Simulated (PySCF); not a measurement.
Gas-phase reaction: 2 SnH3F ⇌ 2 SnH2 + F2 + 2 H

Energies from PySCF (xtb for GFN2), thermal terms from the rigid-rotor harmonic-oscillator model, ideal gas at 1 bar. † marks an energy on the PBE0/def2-TZVP geometry and frequencies; other levels use their own. CCSD(T) freezes the core. Open shells (unrestricted): H (multiplicity 2); the rest are closed-shell singlets. GFN2 has no spin-polarisation term. B3LYP is the form with VWN-RPA correlation. Sn: scalar-relativistic def2 core potential, no spin-orbit coupling. SnH3F, SnH2: computed as isolated molecules; such fragments, hydroxides, amides, oligomers or adducts are transient or little studied in the gas. CCSD(T) isn't extrapolated to the basis-set limit.

```json
[
 {"level": "B3LYP/def2-TZVP†", "ΔH°(298 K), kJ": "1190"},
 {"level": "CCSD(T)/def2-SVP†", "ΔH°(298 K), kJ": "1169"},
 {"level": "GFN2-xTB", "ΔH°(298 K), kJ": "[?]"},
 {"level": "HF/def2-TZVP†", "ΔH°(298 K), kJ": "1156"},
 {"level": "M06-2X/def2-TZVP†", "ΔH°(298 K), kJ": "[?]"},
 {"level": "PBE/def2-SVP", "ΔH°(298 K), kJ": "1125"},
 {"level": "PBE0/def2-QZVP†", "ΔH°(298 K), kJ": "1215"},
 {"level": "PBE0/def2-SVP†", "ΔH°(298 K), kJ": "[?]"},
 {"level": "PBE0/def2-TZVP", "ΔH°(298 K), kJ": "[?]"},
 {"level": "LDA/def2-TZVP†", "ΔH°(298 K), kJ": "1278"},
 {"level": "ωB97X-V/def2-TZVP†", "ΔH°(298 K), kJ": "1243"}
]
```

Problem. What belongs in the gaps?

Solution. 
- GFN2-xTB, ΔH°(298 K), kJ: 939
- M06-2X/def2-TZVP†, ΔH°(298 K), kJ: 1259
- PBE0/def2-SVP†, ΔH°(298 K), kJ: 1163
- PBE0/def2-TZVP, ΔH°(298 K), kJ: 1203
